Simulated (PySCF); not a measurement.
Gas-phase reaction: GeCl₄ + 2 HCl → GeH₂Cl₂ + 2 Cl₂

Energies from PySCF (xtb for GFN2), thermal terms from the rigid-rotor harmonic-oscillator model, ideal gas at 1 bar. † marks an energy on the PBE0/def2-TZVP geometry and frequencies; other levels use their own. 6-31G* has spherical d functions here. All species are closed-shell singlets. B3LYP is the form with VWN-RPA correlation. Ge: all electrons, no relativistic terms. The harmonic model lacks anharmonicity and excited electronic states, which grow with temperature; levels with a mode under 35 cm⁻¹ are left out.

ΔH° and ΔS° at 298 K: B3LYP/6-31G* 448 kJ, 24 J/K; BLYP/def2-TZVP† 423 kJ, 24 J/K; GFN2-xTB 336 kJ, 15 J/K; M06-2X/def2-TZVP† 480 kJ, 24 J/K.

Q: With the heat capacities included, give log10 K (1 bar) at 1000, 1600, 1800, 2000, 2500 K from B3LYP/6-31G*, BLYP/def2-TZVP†, GFN2-xTB, M06-2X/def2-TZVP†.

A: 
```tsv
T (K)	B3LYP/6-31G*	BLYP/def2-TZVP†	GFN2-xTB	M06-2X/def2-TZVP†
1000	-22.4	-21.1	-17.0	-24.1
1600	-13.7	-12.9	-10.5	-14.8
1800	-12.1	-11.4	-9.3	-13.1
2000	-10.8	-10.2	-8.3	-11.7
2500	-8.5	-8.0	-6.6	-9.2
```
